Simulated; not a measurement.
Input and output of a self-consistent single point for AgCl (I4mm, 2 atoms in the cell) (unnamed code).

Method: PBE, harder PAW files (source: dft) (plane waves; the unnamed code).

The change in words: lattice scaled by 0.98; basis.ecutwfc: 420 eV → 990 eV; hamiltonian.pseudopotentials: {kind: paw} (the program's default PAW files) → {kind: paw, source: dft}. Reference geometry:
```yaml
crystal:
  lattice:
    - [0.00000, 2.76112, 2.76112]
    - [2.76112, 0.00000, 2.76112]
    - [2.76112, 2.76112, 0.00000]
  atoms:
    - { symbol: Ag, position: [0.00905, 0.00905, 0.99095] }
    - { symbol: Cl, position: [0.50000, 0.50000, 0.50000] }
```

Reference input (self-consistent single point, DFT, PBE, plane waves, default PAW files): basis.ecutwfc = 420 eV; kpoints.mp_grid.grid = 8 8 8; hamiltonian.xc = pbe; hamiltonian.pseudopotentials = {kind: paw} (the program's default PAW files); scf.occupations.method = fermi_dirac; scf.occupations.width = 0.02 eV. This run's input differs from it in these lines:

Input for the unnamed code:
```diff
@@ -2,5 +2,5 @@
   lattice:
-    - [0.00000000, 2.76112500, 2.76112500]
-    - [2.76112500, 0.00000000, 2.76112500]
-    - [2.76112500, 2.76112500, 0.00000000]
+    - [0.00000000, 2.70590200, 2.70590200]
+    - [2.70590200, 0.00000000, 2.70590200]
+    - [2.70590200, 2.70590200, 0.00000000]
   atoms:
@@ -9,3 +9,3 @@
 basis:
-  ecutwfc: 420.0
+  ecutwfc: 990.0
 kpoints:
@@ -14,3 +14,3 @@
   xc: pbe
-  pseudopotentials: { kind: paw }
+  pseudopotentials: { kind: paw, source: dft }
 scf:
```

Log, with long lists cut:

```
SCF iter   1: F=—  HF=-8686.506214 eV  |F-HF|=—  |Δ(HF+E_count)|=         —  Δρ=6.76e-2  dr2=2.34e0  ethr=3.10e-3  ⟨swp⟩=6.7  Hψ=5861  notcnv=0
all-band conjugate gradients solve this SCF's bands
preconditioner: auto → none
SCF iter   2: F=—  HF=-8685.856965 eV  |F-HF|=—  |Δ(HF+E_count)|=   6.49e-1  Δρ=3.47e-2  dr2=4.27e-1  ethr=3.10e-3  ⟨swp⟩=3.0  Hψ=2652  notcnv=0
   [... lines left out ...]
SCF iter   5: F=—  HF=-8685.676912 eV  |F-HF|=—  |Δ(HF+E_count)|=   5.06e-4  Δρ=5.05e-4  dr2=8.54e-5  ethr=4.83e-6  ⟨swp⟩=2.1  Hψ=2021  notcnv=0
SCF iter   6: F=—  HF=-8685.676897 eV  |F-HF|=—  |Δ(HF+E_count)|=   1.50e-5  Δρ=2.39e-4  dr2=2.63e-5  ethr=3.29e-7  ⟨swp⟩=2.1  Hψ=1529  notcnv=0
SCF iter   7: F=—  HF=-8685.676889 eV  |F-HF|=—  |Δ(HF+E_count)|=   7.86e-6  Δρ=8.13e-5  dr2=3.16e-6  ethr=1.01e-7  ⟨swp⟩=2.1  Hψ=1316  notcnv=0
SCF iter   8: F=-8685.676888 eV  HF=-8685.676888 eV  |F-HF|=7.08e-8  |Δ(HF+E_count)|=   9.95e-7  Δρ=1.31e-5  dr2=8.31e-8  ethr=3.85e-10  ⟨swp⟩=4.2  Hψ=4615  notcnv=0
SCF 1 converged in 8 iterations: F = -8685.676888 eV  dr2 = 8.31e-8
Free energy (F): -8685.676888 eV
Internal energy: -8685.676888 eV  (E = F + TS)
E sigma→0 (E₀):  -8685.676888 eV
Fermi energy:    10.664776 eV
--- Forces (eV/Å), atoms counted from 1 ---
  atom   1  Ag     0.00000000    -0.00000000    -0.09574158
  atom   2  Cl     0.00000000     0.00000000     0.09560777
--- Stress (GPa, compression-positive) ---
        6.082469       0.000000       0.000000
        0.000000       6.082469       0.000000
        0.000000       0.000000       6.251623
  P = ⅓ Tr σ = 6.1389 GPa (61.389 kbar)
  The stress holds the Pulay correction. Without it, at fixed plane waves, as pw.x and ABINIT print it: P = 6.1349 GPa
```

The run converged in 8 iterations. Against the reference run the pressure goes from 2.33 to 6.14 GPa, the largest force goes from 0.064 to 0.096 eV/Å and the gap on the mesh moves little (0.912 to 0.915 eV).

The starting cell has typed, rounded lattice constants, without a prior relaxation at this level. Its lattice was rescaled by up to half a per cent. One atom was moved a little off its site on purpose. For this run, on top of that: lattice scaled by 0.98. The unnamed code's pressure includes its estimate of the finite-basis (Pulay) stress.
